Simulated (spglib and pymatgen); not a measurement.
Space group Cmmm (No. 65); a = 11.7520 Å, b = 12.0191 Å, c = 3.8817 Å, α = β = γ = 90.00°

```
atom  site  symmetry       x       y       z
----  ----  --------  ------  ------  ------
Tb      4j       m2m  0.5000  0.3134  0.5000
Tb      4h       2mm  0.1514  0.5000  0.5000
Ni      4f     ..2/m  0.2500  0.2500  0.5000
Ni      2a       mmm  0.0000  0.0000  0.0000
Ni      8p       ..m  0.1075  0.3233  0.0000
Ni      8p       ..m  0.1833  0.1087  0.0000
Ni      4h       2mm  0.3759  0.5000  0.5000
C       4i       m2m  0.0000  0.4433  0.0000
C       4e     ..2/m  0.2500  0.2500  0.0000
```

Q: List the strongest reflections for Cu Kα radiation (λ = 1.54184 Å).

A: Simulated powder pattern, Cu Kα, λ = 1.54184 Å (kinematic, ideal powder, no thermal factors, no anomalous dispersion; the 30 strongest lines at most, above 1 %, up to 2θ = 90°):

```json
[
 {"2θ (°)": "10.53", "d (Å)": "8.403", "I/Imax (%)": "7.1", "hkl": "(110)"},
 {"2θ (°)": "21.15", "d (Å)": "4.201", "I/Imax (%)": "7.1", "hkl": "(220)"},
 {"2θ (°)": "22.91", "d (Å)": "3.882", "I/Imax (%)": "8.3", "hkl": "(001)"},
 {"2θ (°)": "23.46", "d (Å)": "3.792", "I/Imax (%)": "7.7", "hkl": "(130)"},
 {"2θ (°)": "23.89", "d (Å)": "3.725", "I/Imax (%)": "13", "hkl": "(310)"},
 {"2θ (°)": "29.73", "d (Å)": "3.005", "I/Imax (%)": "8.8", "hkl": "(040)"},
 {"2θ (°)": "31.38", "d (Å)": "2.851", "I/Imax (%)": "13", "hkl": "(221)"},
 {"2θ (°)": "33.02", "d (Å)": "2.713", "I/Imax (%)": "76", "hkl": "(131)"},
 {"2θ (°)": "33.34", "d (Å)": "2.687", "I/Imax (%)": "39", "hkl": "(311)"},
 {"2θ (°)": "33.96", "d (Å)": "2.639", "I/Imax (%)": "29", "hkl": "(420)"},
 {"2θ (°)": "37.86", "d (Å)": "2.376", "I/Imax (%)": "46", "hkl": "(041)"},
 {"2θ (°)": "39.05", "d (Å)": "2.307", "I/Imax (%)": "8.2", "hkl": "(510)"},
 {"2θ (°)": "40.97", "d (Å)": "2.203", "I/Imax (%)": "22", "hkl": "(241)"},
 {"2θ (°)": "41.37", "d (Å)": "2.183", "I/Imax (%)": "100", "hkl": "(421)"},
 {"2θ (°)": "44.21", "d (Å)": "2.049", "I/Imax (%)": "38", "hkl": "(350)"},
 {"2θ (°)": "44.70", "d (Å)": "2.027", "I/Imax (%)": "23", "hkl": "(530)"},
 {"2θ (°)": "45.02", "d (Å)": "2.013", "I/Imax (%)": "13", "hkl": "(151)"},
 {"2θ (°)": "45.27", "d (Å)": "2.003", "I/Imax (%)": "10", "hkl": "(060)"},
 {"2θ (°)": "45.76", "d (Å)": "1.983", "I/Imax (%)": "8.6", "hkl": "(511)"},
 {"2θ (°)": "46.81", "d (Å)": "1.941", "I/Imax (%)": "46", "hkl": "(002)"},
 {"2θ (°)": "47.98", "d (Å)": "1.896", "I/Imax (%)": "8.8", "hkl": "(260)"},
 {"2θ (°)": "49.33", "d (Å)": "1.848", "I/Imax (%)": "13", "hkl": "(441)"},
 {"2θ (°)": "59.08", "d (Å)": "1.564", "I/Imax (%)": "12", "hkl": "(422)"},
 {"2θ (°)": "63.96", "d (Å)": "1.456", "I/Imax (%)": "7.2", "hkl": "(280)"},
 {"2θ (°)": "64.83", "d (Å)": "1.438", "I/Imax (%)": "11", "hkl": "(731)"},
 {"2θ (°)": "66.34", "d (Å)": "1.409", "I/Imax (%)": "22", "hkl": "(352)"},
 {"2θ (°)": "66.72", "d (Å)": "1.402", "I/Imax (%)": "13", "hkl": "(532)"},
 {"2θ (°)": "71.64", "d (Å)": "1.317", "I/Imax (%)": "15", "hkl": "(661)"},
 {"2θ (°)": "75.12", "d (Å)": "1.265", "I/Imax (%)": "13", "hkl": "(481)"},
 {"2θ (°)": "83.14", "d (Å)": "1.162", "I/Imax (%)": "12", "hkl": "(423)"}
]
```

The structure is the DFT-relaxed one (GGA, GGA+U or r2SCAN) of Materials Project entry mp-1191040. Worked out with spglib and pymatgen to 0.01 Å.
